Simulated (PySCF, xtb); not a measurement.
Re(O)3(Cl) anion (ClO3Re), SMILES [O]=[Re](=[O])(=[O])[Cl] (connectivity only; charge and spin as stated), charge -1, multiplicity 2.

Harmonic wavenumbers (cm⁻¹) from GFN2-xTB (xtb 6.7.1) at its own minimum, in rising order: 142, 161, 174, 216, 261, 272, 778, 783, 797.

Question: What does B3LYP-D3(BJ)/def2-SVPD (PySCF) give at its own minimum? (An estimate is asked for; the answer gives what the named calculation found.)

Answer: 108, 148, 239, 264, 289, 327, 858, 907, 952. Paired by order, the mean absolute difference is 67 cm⁻¹ and the zero-point energies are 5.1 and 5.8 kcal/mol.
